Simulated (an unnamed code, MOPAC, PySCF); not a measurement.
Molecule: GeHCl₂, net charge 1, singlet state. SMILES of the parent species: [Cl][GeH][Cl]
Geometry from a B3LYP-D3(BJ)/def2-TZVP (unnamed code) optimisation:
```
Ge
H 1 1.5238
Cl 1 2.0601 2 121.05
Cl 1 2.0601 2 121.05 3 180.00
```
Charge +1, spin multiplicity 1.

Unscaled harmonic wavenumbers (cm⁻¹) in rising order, each level at the stationary point that it reaches from this structure (no distance between atoms moves by over 0.3 Å); the order of modes can differ between levels, and a negative number is imaginary. B3LYP-D3(BJ)/def2-TZVP (PySCF, at the structure above): 153, 448, 472, 529, 674, 2194.

PM3 (MOPAC): 120, 346, 369, 383, 602, 1814. Zero-point energy 5.2 against 6.4 kcal/mol; where all levels lie over 400 cm⁻¹, the wavenumbers are on average 0.860 times those of B3LYP-D3(BJ)/def2-TZVP.

HF/6-31G* with LANL2DZ past Ar (unnamed code): 164, 464, 489, 522, 760, 2323. Zero-point energy 6.8 against 6.4 kcal/mol; where all levels lie over 400 cm⁻¹, the wavenumbers are on average 1.093 times those of B3LYP-D3(BJ)/def2-TZVP.
